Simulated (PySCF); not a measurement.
Gas-phase reaction: SiH₃ ⇌ SiH + H₂

Computed with PySCF (xtb for GFN2) and rigid-rotor harmonic-oscillator thermochemistry at 1 bar. Table values come from the NASA 1993 polynomials. After a fit of one offset per element over all species, the range-separated, M06-2X, PBE0/def2-QZVP and CCSD(T)/def2-TZVPP enthalpies, where run, lie to one side of the table for SiH₃ (-20 kJ/mol): a fault of the table's entry, another state or a shared error of the levels is possible; this was not checked at source. † marks an energy on the PBE0/def2-TZVP geometry and frequencies; other levels use their own. MP2 and CCSD(T) freeze the core. Open shells (unrestricted): SiH₃ (multiplicity 2), SiH (multiplicity 2, electronic degeneracy 4); the rest are closed-shell singlets. GFN2 has no spin-polarisation term. Spin-orbit splitting is ignored; it lowers the true energy and changes the entropy of SiH. For this reaction the table lies outside the span of B3LYP, CCSD(T), M06-2X, MP2, PBE0, r2SCAN, ωB97M-V, ωB97X-V in their largest bases here; which side is off was not settled. MP2 isn't extrapolated to the basis-set limit; its ΔH°(298 K) is 186.3 kJ in def2-SVP and 187.5 kJ in def2-TZVPP. CCSD(T) isn't extrapolated to the basis-set limit; its ΔH°(298 K) is 172.2 kJ in def2-SVP and 172.3 kJ in def2-TZVPP. The harmonic model lacks anharmonicity and excited electronic states, which grow with temperature; levels with a mode under 35 cm⁻¹ are left out. The table's entry may be an old estimate for SiH₃, SiH (not checked at source). Warning, large T1 diagnostic: SiH (CCSD(T)/def2-TZVPP†).

```json
[
 {"level": "table", "ΔH°(298 K), kJ": "167.3", "minus table": "-", "ΔG°(1000 K), kJ": "49.3"},
 {"level": "BLYP/def2-TZVP†", "ΔH°(298 K), kJ": "161.1", "minus table": "-6.2", "ΔG°(1000 K), kJ": "44.1"},
 {"level": "CCSD(T)/def2-TZVPP†", "ΔH°(298 K), kJ": "172.3", "minus table": "5.0", "ΔG°(1000 K), kJ": "55.4"},
 {"level": "GFN2-xTB", "ΔH°(298 K), kJ": "231.0", "minus table": "63.7", "ΔG°(1000 K), kJ": "116.7"},
 {"level": "M06-2X/def2-TZVP†", "ΔH°(298 K), kJ": "178.7", "minus table": "11.4", "ΔG°(1000 K), kJ": "61.7"},
 {"level": "MP2/def2-SVP†", "ΔH°(298 K), kJ": "186.3", "minus table": "19.0", "ΔG°(1000 K), kJ": "69.3"},
 {"level": "MP2/def2-TZVPP†", "ΔH°(298 K), kJ": "187.5", "minus table": "20.2", "ΔG°(1000 K), kJ": "70.5"},
 {"level": "PBE/def2-TZVP†", "ΔH°(298 K), kJ": "182.7", "minus table": "15.4", "ΔG°(1000 K), kJ": "65.7"},
 {"level": "PBE0/def2-QZVP†", "ΔH°(298 K), kJ": "190.5", "minus table": "23.2", "ΔG°(1000 K), kJ": "73.5"},
 {"level": "PBE0/def2-TZVP", "ΔH°(298 K), kJ": "190.5", "minus table": "23.2", "ΔG°(1000 K), kJ": "73.5"},
 {"level": "ωB97M-V/def2-TZVP†", "ΔH°(298 K), kJ": "174.8", "minus table": "7.5", "ΔG°(1000 K), kJ": "57.8"},
 {"level": "ωB97X-V/def2-TZVP†", "ΔH°(298 K), kJ": "187.7", "minus table": "20.4", "ΔG°(1000 K), kJ": "70.8"}
]
```
